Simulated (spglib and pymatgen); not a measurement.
Film: LaReN3, R-3c, hexagonal axes (No. 167), a = b = 5.6012 Å, c = 13.6321 Å, α = β = 90.00°, γ = 120.00°.

Substrate: Pt, Fm-3m (No. 225), a = b = c = 3.9432 Å, α = β = γ = 90.00°; face (111).

Problem. How well do low-index faces of LaReN3 match Pt (111)? Give a small common cell within about 3 % in length and 1 % in angle.

Solution. Several could match; the one computed here: lattice matching after Zur and McGill, cells up to 250 Å², about 3 % in length and 1 % in angle, strain as put on the film; geometry alone, chemistry at the interface ignored.

```
film face  film meshes  substrate meshes  area (Å²)  side 1 (Å)  side 2 (Å)  angle (°)  strain 1 (%)  strain 2 (%)
---------  -----------  ----------------  ---------  ----------  ----------  ---------  ------------  ------------
(001)                1                 4       26.9        5.58        5.58       60.0          -0.4          -0.4
(100)             none                 –          –           –           –          –             –             –
(110)                3                20      134.7        5.58       24.15       90.0          -0.0          +1.8
(012)                6                28      188.5        5.58       33.81       90.0          -0.0          +0.6
```

Pt: Coordinates from mp-126 of the Materials Project (computed, not measured).

Structure: Materials Project mp-989581, relaxed with DFT. Worked out with spglib and pymatgen to 0.01 Å.
